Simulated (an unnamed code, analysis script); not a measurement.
# SrCo2As2: non-collinear orders

Do the moments of SrCo2As2 prefer to cant? Several patterns are started on spinors.

Program: the unnamed code. Level of theory: PBE, PAW set soft_1. Results are calculated unless marked as measured.

**1. The starting structure**

The structure is tetragonal, space group I4/mmm (No. 139). Conventional cell: a = 3.982 Å, b = 3.982 Å, c = 11.449 Å, α = 90.00°, β = 90.00°, γ = 90.00°. Nearest to Sr lie 8 As at 3.29 Å and 8 Co at 3.49 Å. Co has 4 As at 2.30 Å and 4 Co at 2.82 Å and 4 Sr at 3.49 Å nearest. As has 4 Co at 2.30 Å and 4 Sr at 3.29 Å nearest. Farther neighbours are not listed.

The cell comes from the Materials Project, a database of computed structures, and the real compound, where it exists, may take another one.

The cell of this run holds 10 atoms, 4 of them with a starting moment; values «a cell» refer to the cell of the run in question.

**2. Two spin channels first**

The work starts on two spin channels, which tell the size of the moments.

input.yaml reads:

```yaml
crystal:
  lattice:
    - [-3.9815145952, 3.9815145952, 0.0]
    - [3.9815145952, 3.9815145952, 0.0]
    - [1.9907572976, -1.9907572976, -5.7243631815]
  atoms:
    - { symbol: Sr, position: [0.0, 0.0, 0.0] }
    - { symbol: Sr, position: [0.5, 0.5, 0.0] }
    - { symbol: Co, position: [0.0, 0.25, 0.5], spin: 2.0 }
    - { symbol: Co, position: [0.5, 0.75, 0.5], spin: 2.0 }
    - { symbol: Co, position: [0.5, 0.25, 0.5], spin: 2.0 }
    - { symbol: Co, position: [0.0, 0.75, 0.5], spin: 2.0 }
    - { symbol: As, position: [0.64864529, 0.0, 0.29729058] }
    - { symbol: As, position: [0.14864529, 0.5, 0.29729058] }
    - { symbol: As, position: [0.35135471, 0.0, 0.70270942] }
    - { symbol: As, position: [0.85135471, 0.5, 0.70270942] }
magnetization:
  spin_polarized: true
kpoints:
  mp_grid: { grid: [6, 4, 6] }
hamiltonian:
  xc: pbe
  pseudopotentials: { kind: paw, paw: { folder: soft_1 } }
scf:
  occupations: { method: fermi_dirac, width: 0.05 }
  max_iter: 120
  convergence: { dr2_threshold: 1.0e-08 }
  lower_state_search: "off"
output:
  write_density: true
  write_potential: true
  elf: true
  volumetric_format: npy
```

Launch:

```bash
$ dft run input.yaml --threads 2 --pin off --max-ram 5632MiB --backend cpu --events-out ev --progress --plain --runs-dir out
```

Numbers of over 12 decimals in the logs are rounded to 6 here.

The program printed:

```text
Engine: dft, aarch64-unknown-linux-gnu
Pseudopotentials: kind: paw
Pseudopotential: Sr, paw, valence charge 10, recommended cutoff 420 eV (normal), soft_1/Sr.paw
Pseudopotential: Co, paw, valence charge 17, recommended cutoff 420 eV (normal), soft_1/Co.paw
Pseudopotential: As, paw, valence charge 15, recommended cutoff 420 eV (normal), soft_1/As.paw
Functional definition: PBE
  parameter kappa = 0.804
  parameter beta = 0.066725
  exchange = pbe_x(kappa = kappa, mu = beta*pi^2/3)
  correlation = pbe_c(beta = beta)
Crystal: 10 atoms, lattice volume = 181.490 Å³
Basis set: ecut = 420 eV, 3581 PW (Γ)
Bands: 94, of which v1, the nominal top of the filled ones, is band 74 counted from 1 (73 counted from 0)
Symmetry: 16 space group operations
Space group: I4/mmm (ITA 139), of the structure as read, at distance tolerance 5.7e-5 Å
Magnetic group: BNS 139.531 (UNI 1191), of the structure as read, at distance tolerance 5.7e-5 Å
k-points: 39 of 144
Non-local potential: Sr, projectors of the file, l = 0: 3, l = 1: 2, l = 2: 2
Non-local potential: Co, projectors of the file, l = 0: 3, l = 1: 2, l = 2: 3, l = 3: 1
Non-local potential: As, projectors of the file, l = 0: 2, l = 1: 2, l = 2: 3, l = 3: 1
PAW form: soft (Blöchl's): semilocal exchange-correlation on the pseudo side does not see the compensation charge
PAW one-centre angular grid: Sr, 110 points (default); XC on 64 Gauss nodes
PAW one-centre angular grid: Co, 590 points (default); XC on 64 Gauss nodes
PAW one-centre angular grid: As, 590 points (default); XC on 64 Gauss nodes
Initial density: superposition of atomic densities (chi_scale 0.1, normalization cell, long waves kept (reshape's long-wave potential 0.01 eV rms))
Starting moments: Σ|m| = 8 μB on 4 of 10 sites
Initial wavefunctions: pseudopotential atomic-orbital guess
Functional: x = pbe(κ = 0.804, μ = 0.219515), c = pbe(β = 0.066725)
iter 1 solved again at ethr=1.49e-3 eV; its pass at ethr=3.10e-3 eV (dr2=2.20e0 eV) is discarded
SCF iter   1: F=—  HF=-47022.986916 eV  |F-HF|=—  |Δ(HF+E_count)|=         —  Δρ=5.34e-2 (↑5.34e-2 ↓4.28e-2)  dr2=2.40e0  dr2_m=3.38e0  M=4.529 μB ∫|m|=5.070 μB  β_m=0.30  ethr=1.49e-3  ⟨swp⟩=2.0  Hψ=41653  notcnv=0
preconditioner: auto → Kerker (q_TF=auto, 2.637 Å⁻¹)  [metal: Δε(μ)=0.006 eV  Ē_g=9.657 eV  σ=0.050 eV  W_gap=0.03  n_scr=62 (ndim 8)  ℏωp=23.4 eV  f_vac=0.000  D(μ)=7.20/eV (n_scr^D=62)]
spin=Collinear: Kerker preconditioning applied to the charge; magnetization (m = ρ↑ − ρ↓) channel mixes plain (no charge-response kernel on spin).
SCF iter   2: F=—  HF=-47023.216647 eV  |F-HF|=—  |Δ(HF+E_count)|=   2.30e-1  Δρ=5.75e-2 (↑3.20e-2 ↓5.75e-2)  dr2=2.56e0  dr2_m=3.02e0  M=3.896 μB ∫|m|=4.409 μB  β_m=0.30  ethr=1.49e-3  ⟨swp⟩=2.7  Hψ=10260  notcnv=0
SCF iter   3: F=—  HF=-47023.394026 eV  |F-HF|=—  |Δ(HF+E_count)|=   1.77e-1  Δρ=3.68e-2 (↑3.33e-2 ↓3.68e-2)  dr2=8.48e-1  dr2_m=1.87e0  M=3.715 μB ∫|m|=4.234 μB  β_m=0.30  ethr=1.49e-3  ⟨swp⟩=2.0  Hψ=9209  notcnv=0  defer=757
SCF iter   4: F=—  HF=-47023.353756 eV  |F-HF|=—  |Δ(HF+E_count)|=   4.03e-2  Δρ=2.94e-2 (↑2.94e-2 ↓2.61e-2)  dr2=4.18e-2  dr2_m=1.27e0  M=3.512 μB ∫|m|=3.988 μB  β_m=0.30  ethr=5.73e-4  ⟨swp⟩=3.1  Hψ=11086  notcnv=0  defer=766
SCF iter   5: F=—  HF=-47023.462888 eV  |F-HF|=—  |Δ(HF+E_count)|=   1.09e-1  Δρ=2.50e-2 (↑2.23e-2 ↓2.50e-2)  dr2=4.00e-2  dr2_m=9.27e-1  M=3.289 μB ∫|m|=3.747 μB  β_m=0.30  ethr=2.82e-5  ⟨swp⟩=2.3  Hψ=12516  notcnv=0  defer=766
SCF iter   6: F=—  HF=-47023.559338 eV  |F-HF|=—  |Δ(HF+E_count)|=   9.65e-2  Δρ=2.12e-2 (↑2.12e-2 ↓1.76e-2)  dr2=2.53e-2  dr2_m=6.25e-1  M=3.145 μB ∫|m|=3.597 μB  β_m=0.30  ethr=2.71e-5  ⟨swp⟩=2.0  Hψ=12648  notcnv=0  defer=770
SCF iter   7: F=—  HF=-47023.599308 eV  |F-HF|=—  |Δ(HF+E_count)|=   4.00e-2  Δρ=1.73e-2 (↑1.73e-2 ↓1.56e-2)  dr2=7.32e-3  dr2_m=4.47e-1  M=3.012 μB ∫|m|=3.439 μB  β_m=0.30  ethr=1.71e-5  ⟨swp⟩=2.2  Hψ=11067  notcnv=0  defer=751
SCF iter   8: F=—  HF=-47023.628648 eV  |F-HF|=—  |Δ(HF+E_count)|=   2.93e-2  Δρ=1.54e-2 (↑1.24e-2 ↓1.54e-2)  dr2=1.45e-2  dr2_m=3.20e-1  M=2.904 μB ∫|m|=3.298 μB  β_m=0.30  ethr=4.94e-6  ⟨swp⟩=2.0  Hψ=12400  notcnv=0  defer=745
SCF iter   9: F=—  HF=-47023.651199 eV  |F-HF|=—  |Δ(HF+E_count)|=   2.26e-2  Δρ=1.25e-2 (↑1.09e-2 ↓1.25e-2)  dr2=5.08e-3  dr2_m=2.28e-1  M=2.812 μB ∫|m|=3.186 μB  β_m=0.30  ethr=4.94e-6  ⟨swp⟩=2.1  Hψ=11360  notcnv=0  defer=733
[...]
spin-set hold released at iteration 9 (site moments contracting): the magnetisation degrees of freedom join the quasi-Newton model from the next iteration; the mixer history was flushed
[...]
SCF iter  11: F=—  HF=-47023.715220 eV  |F-HF|=—  |Δ(HF+E_count)|=   4.81e-2  Δρ=8.95e-3 (↑1.38e-3 ↓8.95e-3)  dr2=1.50e-1  dr2_m=2.50e-2  M=2.491 μB ∫|m|=2.755 μB  β_m=0.43  ethr=4.31e-7  ⟨swp⟩=3.2  Hψ=14510  notcnv=0  defer=733
SCF iter  12: F=—  HF=-47023.704778 eV  |F-HF|=—  |Δ(HF+E_count)|=   1.04e-2  Δρ=7.47e-4 (↑7.47e-4 ↓4.13e-4)  dr2=9.28e-4  dr2_m=2.70e-4  M=2.325 μB ∫|m|=2.558 μB  β_m=0.72  ethr=4.31e-7  ⟨swp⟩=3.3  Hψ=15349  notcnv=0  defer=727
SCF iter  13: F=—  HF=-47023.705522 eV  |F-HF|=—  |Δ(HF+E_count)|=   7.44e-4  Δρ=6.06e-4 (↑6.06e-4 ↓3.78e-4)  dr2=1.21e-3  dr2_m=6.70e-5  M=2.320 μB ∫|m|=2.540 μB  β_m=0.86  ethr=4.31e-7  ⟨swp⟩=2.0  Hψ=9417  notcnv=0  defer=731
SCF iter  14: F=—  HF=-47023.705608 eV  |F-HF|=—  |Δ(HF+E_count)|=   8.66e-5  Δρ=1.85e-4 (↑1.85e-4 ↓1.42e-4)  dr2=1.65e-4  dr2_m=2.08e-6  M=2.312 μB ∫|m|=2.523 μB  β_m=0.80  ethr=4.31e-7  ⟨swp⟩=2.0  Hψ=8492  notcnv=0  defer=731
SCF iter  15: F=—  HF=-47023.705597 eV  |F-HF|=—  |Δ(HF+E_count)|=   1.15e-5  Δρ=6.17e-5 (↑5.68e-5 ↓6.17e-5)  dr2=1.82e-5  dr2_m=2.45e-7  M=2.312 μB ∫|m|=2.521 μB  β_m=0.90  ethr=1.11e-7  ⟨swp⟩=2.0  Hψ=8089  notcnv=0  defer=731
SCF iter  16: F=—  HF=-47023.705598 eV  |F-HF|=—  |Δ(HF+E_count)|=   1.19e-6  Δρ=1.93e-5 (↑1.22e-5 ↓1.93e-5)  dr2=1.37e-6  dr2_m=3.50e-8  M=2.311 μB ∫|m|=2.520 μB  β_m=0.75  ethr=1.23e-8  ⟨swp⟩=2.4  Hψ=9414  notcnv=0  defer=731
SCF iter  17: F=—  HF=-47023.705546 eV  |F-HF|=—  |Δ(HF+E_count)|=   5.21e-5  Δρ=7.53e-6 (↑7.53e-6 ↓5.34e-6)  dr2=2.99e-7  dr2_m=3.89e-9  M=2.311 μB ∫|m|=2.520 μB  β_m=0.87  ethr=9.29e-10  ⟨swp⟩=2.0  Hψ=11258  notcnv=0  defer=734
SCF iter  18: F=—  HF=-47023.705546 eV  |F-HF|=—  |Δ(HF+E_count)|=   1.05e-8  Δρ=5.71e-6 (↑4.82e-6 ↓5.71e-6)  dr2=1.98e-7  dr2_m=4.82e-10  M=2.311 μB ∫|m|=2.520 μB  β_m=0.86  ethr=2.02e-10  ⟨swp⟩=1.0  Hψ=6592  notcnv=0  defer=734
SCF iter  19: F=—  HF=-47023.705546 eV  |F-HF|=—  |Δ(HF+E_count)|=   1.57e-8  Δρ=1.75e-6 (↑1.22e-6 ↓1.75e-6)  dr2=1.86e-8  dr2_m=2.87e-10  M=2.311 μB ∫|m|=2.520 μB  β_m=0.87  ethr=1.34e-10  ⟨swp⟩=1.6  Hψ=6871  notcnv=0  defer=734
SCF iter  20: F=-47023.705546 eV  HF=-47023.705546 eV  |F-HF|=8.73e-11  |Δ(HF+E_count)|=   1.26e-9  Δρ=2.39e-7 (↑1.47e-7 ↓2.39e-7)  dr2=2.98e-10  dr2_m=2.14e-11  M=2.311 μB ∫|m|=2.520 μB  ethr=6.76e-12  ⟨swp⟩=10.0  Hψ=26615  notcnv=0
SCF 1 converged in 20 iterations: F = -47023.705546 eV  dr2 = 2.98e-10
  greatest PAW one-centre occupation: 1.001 electrons in one spin orbital (limit 2), on the Co atom at site 5 (counted from 0), in its partial waves of l = 1
SCF converged after 20 iterations
Magnetization: 2.3108 μB (75.1554 up, 72.8446 down)
Absolute magnetization: 2.5211 μB (∫|ρ↑−ρ↓|, with the PAW one-centre terms)
Spin contamination: 0.0578 ħ² per cell (⟨S²⟩ above its minimum at these occupations)
Per-site moments (μB) at R_I (Å): [(0.011523, 1.357015), (0.011523, 1.357015), (0.560206, 0.950506), (0.560206, 0.950506), (0.560206, 0.950506), (0.560206, 0.950506), (0.00264141, 0.950506), (0.00264141, 0.950506), (0.00264141, 0.950506), (0.00264141, 0.950506)]
Free energy (F): -47023.705546 eV
Harris-Foulkes:  -47023.705546 eV  (|F-HF|=8.73e-11)
Internal energy: -47023.651645 eV  (E = F + TS)
E sigma→0 (E₀):  -47023.678595 eV
Entropy (-TS):   -0.053901 eV (-5.390 meV/atom)
Fermi energy:    12.793724 eV
--- Per-component energies (eV) ---
  E_band       = -2268.401317
  E_kinetic    = 2044.576361
  E_local      = -26491.682572  (includes V_loc(G=0)·N_el)
  E_nonlocal   = 655.147542
  E_hartree    = 12705.735394
  E_xc         = -1006.046004
  E_vxc        = -1087.986835  (∫ρ·V_xc dr)
  E_paw        = -19746.574489  (= ΣΔE_a)
  E_vpaw       = -2799.927158  (= ΣTr[D̂ρ^β])
  E_aug_tail   = -0.000109  (compensation charges beyond the density's cutoff)
  E_ewald      = -15184.807768
  E_smearing   = -0.053901  (= −TS)
  E_closure    = 0.000000  (closes the sum)
  Σ components = -47023.705546   (vs F -47023.705546, Δ=0.00e0)
--- Band table (eV; the first three rows and the last of 78) ---
  k-point 0 ↑: bands = [... 70 lower, 11.6373, 11.8354, 11.8893, 11.8936, 11.9092, 12.3024, 12.3100, 13.5289, ... 16 higher]
  k-point 1 ↑: bands = [... 70 lower, 11.6384, 11.8321, 11.9092, 11.9220, 11.9263, 12.3038, 12.3089, 13.6591, ... 16 higher]
  k-point 2 ↑: bands = [... 70 lower, 11.8330, 11.8898, 11.9092, 11.9900, 11.9943, 12.3063, 12.3064, 13.8575, ... 16 higher]
  k-point 38 ↓: bands = [... 70 lower, 12.0530, 12.0530, 13.0929, 13.0929, 13.6610, 13.6610, 14.4535, 14.4535, ... 16 higher]
```

Wall time 1.8 min (2 threads of Arm Neoverse V1, shared host); peak memory 1.1 GiB; 3.4 min of CPU time.

The column dr2 measures how far the density is from self-consistency, as an energy; F and HF (Harris–Foulkes) agree once it is small.

Spin moment in the atom's sphere by atom:

```tsv
atom	spin moment in the atom's sphere (μB)
Sr1	0.012
Sr2	0.012
Co3	0.560
Co4	0.560
Co5	0.560
Co6	0.560
As7	0.003
As8	0.003
As9	0.003
As10	0.003
```

Tables count atoms from 1; parts of the log count from 0.

The run ends ferromagnetic, with a net moment of 2.31 μB a cell. Only this order was typed.

Spin density in the ac plane at fractional y = 0.000, with atoms of Sr and As within 0.2 Å of it.

Values in units of 1e-3 e/Å³, 18 rows by 16 columns, each cell a mean:
```
 0.6  1.4  1.3  1.5  1.7  1.4  0.4 -0.4 -0.3  0.6  1.5  1.7  1.4  1.3  1.3  0.5
 0.4  0.8  1.1  1.7  2.1  1.7  0.6  0.0  0.7  1.7  2.0  1.6  1.1  0.8  0.4 -0.1
-0.1  0.4  1.1  2.1  3.1  2.8  1.3  1.3  2.7  3.0  2.1  1.1  0.4 -0.1 -0.5 -0.6
-0.5  0.0  1.0  2.6  4.3  3.1  1.2  2.7  4.2  3.0  1.2  0.2 -0.4 -0.8 -1.0 -0.9
-1.0 -0.7  0.2  2.3  3.1 -0.6 -1.4  2.3  2.9  0.7 -0.5 -0.9 -1.1 -1.2 -1.3 -1.2
-2.1 -2.5 -2.1 -0.4 -0.4 -2.3 -1.7 -0.2 -1.4 -2.4 -2.2 -1.7 -1.5 -1.5 -1.5 -1.6
-4.0 -5.0 -4.9 -3.4 -2.4 -2.2 -2.8 -4.1 -5.1 -4.6 -3.3 -2.2 -1.8 -1.7 -1.9 -2.7
-6.3 -6.8 -6.0 -4.9 -4.7 -4.7 -5.2 -6.5 -6.8 -5.7 -3.9 -2.6 -2.2 -2.3 -3.0 -4.5
-7.9 -6.8 -5.0 -4.2 -4.2 -4.2 -5.4 -7.3 -7.8 -6.5 -4.3 -3.4 -3.4 -3.5 -4.7 -6.8
-6.6 -4.6 -3.1 -2.6 -2.6 -3.2 -5.0 -6.8 -7.4 -6.3 -5.0 -4.9 -4.9 -5.2 -6.4 -7.4
-4.2 -2.8 -2.0 -1.9 -2.0 -2.8 -4.3 -5.6 -6.0 -4.8 -3.7 -3.4 -3.8 -4.9 -6.0 -5.6
-2.4 -1.8 -1.6 -1.6 -1.7 -2.3 -3.1 -3.5 -2.6 -1.5 -1.8 -1.5 -1.2 -2.5 -3.7 -3.3
-1.3 -1.3 -1.4 -1.3 -1.3 -1.4 -1.2  0.0  1.8  0.1 -3.0 -0.6  1.9  0.4 -1.2 -1.4
-0.9 -1.1 -1.1 -0.9 -0.6  0.0  1.2  3.3  4.0  1.5  0.5  3.5  3.8  1.7  0.2 -0.5
-0.5 -0.8 -0.7 -0.3  0.3  1.2  2.5  3.6  3.0  1.4  2.1  3.7  3.1  1.7  0.7  0.0
-0.1 -0.2  0.2  0.6  1.1  1.8  2.3  2.0  0.9  0.4  1.5  2.4  2.2  1.5  0.9  0.4
 0.2  0.6  1.1  1.2  1.5  1.8  1.5  0.6 -0.3 -0.1  0.9  1.7  1.7  1.4  1.2  1.0
 0.3  1.3  1.5  1.4  1.6  1.5  0.8 -0.2 -0.5  0.0  1.0  1.6  1.5  1.4  1.5  1.0
```
Columns run along a (5.6 Å), rows up along c (6.4 Å). Atoms in or near the plane, at fractional coordinates: Sr at (0.00, 0.00), As at (0.65, 0.30), As at (0.35, 0.70).

Valence density in the ac plane at fractional y = 0.000, with atoms of Sr and As within 0.2 Å of it. It is the smooth field of the valence electrons, not physical close to the nuclei.

Ten steps, logarithmic in the rise over the least value, from '_' (0 e/Å³) to '@' (38 e/Å³), each cell a mean:
```
====::____________________::====
--::..______......________::--==
..________..::::....______..::::
______..::==**==::..____________
______..==%%@@**::..____________
____..::**@@%%==..______________
____..::++**==::..______________
__......::::....________________
____..........__________________
________________..............__
________________..::====--....__
______________..::++%%%%==::..__
______________..--##@@%%==..____
______________..--####++::______
......________..::----....______
----::..______........______..::
====--..____________________::==
--==--..__________________..--==
```
Columns run along a (5.6 Å), rows up along c (6.4 Å). Atoms in or near the plane, at fractional coordinates: Sr at (0.00, 0.00), As at (0.65, 0.30), As at (0.35, 0.70).

ELF in the ac plane at fractional y = 0.000, with atoms of Sr and As within 0.2 Å of it. It is the smooth field of the valence electrons, not physical close to the nuclei.

Values, 18 rows by 16 columns, each cell a mean:
```
0.41 0.79 0.70 0.21 0.09 0.26 0.38 0.43 0.42 0.36 0.22 0.07 0.27 0.77 0.78 0.37
0.81 0.72 0.31 0.12 0.35 0.59 0.66 0.67 0.66 0.60 0.33 0.08 0.30 0.76 0.84 0.78
0.60 0.26 0.13 0.36 0.64 0.69 0.66 0.67 0.69 0.67 0.41 0.10 0.20 0.59 0.77 0.76
0.12 0.11 0.34 0.61 0.65 0.50 0.36 0.48 0.65 0.65 0.42 0.11 0.08 0.20 0.31 0.26
0.12 0.31 0.55 0.63 0.45 0.14 0.10 0.34 0.61 0.61 0.40 0.15 0.06 0.04 0.04 0.05
0.26 0.44 0.59 0.57 0.25 0.08 0.15 0.46 0.61 0.52 0.32 0.18 0.11 0.08 0.09 0.14
0.31 0.46 0.59 0.55 0.32 0.23 0.42 0.58 0.54 0.39 0.27 0.21 0.17 0.16 0.18 0.23
0.33 0.44 0.55 0.55 0.49 0.50 0.56 0.52 0.40 0.32 0.29 0.28 0.28 0.28 0.28 0.28
0.33 0.39 0.48 0.49 0.49 0.49 0.46 0.38 0.33 0.35 0.41 0.43 0.43 0.43 0.39 0.34
0.31 0.31 0.33 0.34 0.34 0.33 0.31 0.33 0.40 0.50 0.54 0.51 0.52 0.54 0.49 0.38
0.28 0.24 0.21 0.20 0.22 0.24 0.29 0.40 0.54 0.57 0.44 0.35 0.47 0.58 0.54 0.39
0.23 0.16 0.12 0.11 0.15 0.23 0.36 0.53 0.59 0.41 0.15 0.13 0.40 0.60 0.55 0.37
0.13 0.07 0.05 0.06 0.11 0.25 0.47 0.61 0.55 0.21 0.09 0.15 0.49 0.62 0.51 0.29
0.06 0.10 0.10 0.06 0.07 0.24 0.55 0.65 0.54 0.26 0.20 0.45 0.63 0.59 0.33 0.11
0.49 0.63 0.57 0.28 0.08 0.21 0.57 0.68 0.65 0.58 0.60 0.68 0.63 0.35 0.11 0.20
0.82 0.83 0.82 0.55 0.12 0.17 0.53 0.68 0.70 0.69 0.69 0.62 0.36 0.13 0.31 0.70
0.55 0.68 0.84 0.61 0.12 0.13 0.38 0.52 0.56 0.55 0.49 0.31 0.11 0.27 0.73 0.79
0.06 0.55 0.82 0.50 0.08 0.12 0.23 0.28 0.30 0.28 0.22 0.10 0.13 0.61 0.81 0.40
```
Columns run along a (5.6 Å), rows up along c (6.4 Å). Atoms in or near the plane, at fractional coordinates: Sr at (0.00, 0.00), As at (0.65, 0.30), As at (0.35, 0.70).

**3. Mesh refined**

Levels at the Fermi energy are partly filled, so moments and energy differences can hang on the k-mesh, and the state is solved again on a denser one.

input.yaml, the sections that differ from step 2:

```yaml
crystal:
  lattice:
    - [-3.9815145952, 3.9815145952, 0.0]
    - [3.9815145952, 3.9815145952, 0.0]
    - [1.9907572976, -1.9907572976, -5.7243631815]
  atoms:
    - { symbol: Sr, position: [0.0, 0.0, 0.0] }
    - { symbol: Sr, position: [0.5, 0.5, 0.0] }
    - { symbol: Co, position: [0.0, 0.25, 0.5], spin: 0.56 }
    - { symbol: Co, position: [0.5, 0.75, 0.5], spin: 0.56 }
    - { symbol: Co, position: [0.5, 0.25, 0.5], spin: 0.56 }
    - { symbol: Co, position: [0.0, 0.75, 0.5], spin: 0.56 }
    - { symbol: As, position: [0.64864529, 0.0, 0.29729058] }
    - { symbol: As, position: [0.14864529, 0.5, 0.29729058] }
    - { symbol: As, position: [0.35135471, 0.0, 0.70270942] }
    - { symbol: As, position: [0.85135471, 0.5, 0.70270942] }
kpoints:
  mp_grid: { grid: [8, 7, 8] }
basis:
  ecutwfc: 420.0
checkpoint:
  read: start
  write: ck
  compress: false
  write_wavefunctions: false
  write_every: 100000
# magnetization, hamiltonian, scf: as in step 2
# output: removed
```

Launch:

```bash
$ dft run input.yaml --threads 4 --pin off --max-ram 11264MiB --backend cpu --events-out ev --progress --plain --runs-dir out
```

The program printed:

```text
[...]
Per-site moments (μB) at R_I (Å): [(0.010641, 1.357015), (0.010641, 1.357015), (0.550902, 0.950506), (0.550902, 0.950506), (0.550902, 0.950506), (0.550902, 0.950506), (0.00089952, 0.950506), (0.00089952, 0.950506), (0.00089952, 0.950506), (0.00089952, 0.950506)]
Free energy (F): -47023.718192 eV
[...]
Internal energy: -47023.670173 eV  (E = F + TS)
E sigma→0 (E₀):  -47023.694183 eV
Entropy (-TS):   -0.048019 eV (-4.802 meV/atom)
Fermi energy:    12.784901 eV
[...]
[key lines of the parts left out:]
SCF converged after 8 iterations
Magnetization: 2.2525 μB (75.1263 up, 72.8737 down)
```

Elapsed: 55 s, on 4 threads; peak memory 1.9 GiB.

Spin moment in the atom's sphere by atom:

```tsv
atom	spin moment in the atom's sphere (μB)
Sr1	0.011
Sr2	0.011
Co3	0.551
Co4	0.551
Co5	0.551
Co6	0.551
As7	0.001
As8	0.001
As9	0.001
As10	0.001
```

The run ends ferromagnetic, with a net moment of 2.25 μB a cell, against 2.31 μB on the first mesh.

Signs and angles in the names of the patterns follow the order of the magnetic atoms in the input, which need not be their order in space.

In the spinor runs that follow the search for lower states is off.

[end of part 1 of 2]

[Logs and program files are shortened in this print: banners, set-up blocks, solver, clock and traceback lines can be left out without a mark of their own.]

[Logs are printed without paths, hosts, clocks, repeated set-up lines and the standing remarks that a program may print on its own settings, such as how far it seeks lower states.]

[Hosts, paths, dates, database ids (printed as entryN), source tags and the programs' standing remarks are cut or masked in the printed files.]
